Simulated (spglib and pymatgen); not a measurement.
## Ti₅As₃ in Pnma

```cif
data_As12Ti20
_chemical_formula_sum 'Ti20 As12'
_space_group_name_H-M_alt 'Pnma'
_space_group_IT_number 62
_space_group_name_Hall '-P 2ac 2n'
_cell_length_a 9.82130
_cell_length_b 7.73641
_cell_length_c 6.74451
_cell_angle_alpha 90.000
_cell_angle_beta 90.000
_cell_angle_gamma 90.000
loop_
_atom_site_label
_atom_site_type_symbol
_atom_site_symmetry_multiplicity
_atom_site_Wyckoff_symbol
_atom_site_fract_x
_atom_site_fract_y
_atom_site_fract_z
_atom_site_occupancy
Ti1 Ti 8 d 0.06119 0.05234 0.80101 1
Ti2 Ti 4 c 0.23085 0.25000 0.16936 1
Ti3 Ti 4 c 0.00181 0.25000 0.47068 1
Ti4 Ti 4 c 0.20953 0.75000 0.15809 1
As1 As 4 c 0.48099 0.25000 0.41594 1
As2 As 8 d 0.17494 0.50955 0.42800 1
```

Question: How many optical modes are there at Γ, of which symmetry, and which show in IR and Raman spectra?

Answer: Point group mmm, 32 atoms in the primitive cell, 96 modes. Γ = 14Ag + 10B1g + 14B2g + 10B3g + 10Au + 14B1u + 10B2u + 14B3u. Acoustic: B1u + B2u + B3u. IR active: 13B1u + 9B2u + 13B3u. Raman active: 14Ag + 10B1g + 14B2g + 10B3g. Silent: 10Au. (Labels as in phonopy's character tables, standard setting.)

Coordinates from mp-1201836 of the Materials Project (computed, not measured). Analysis: spglib and pymatgen, 0.01 Å.
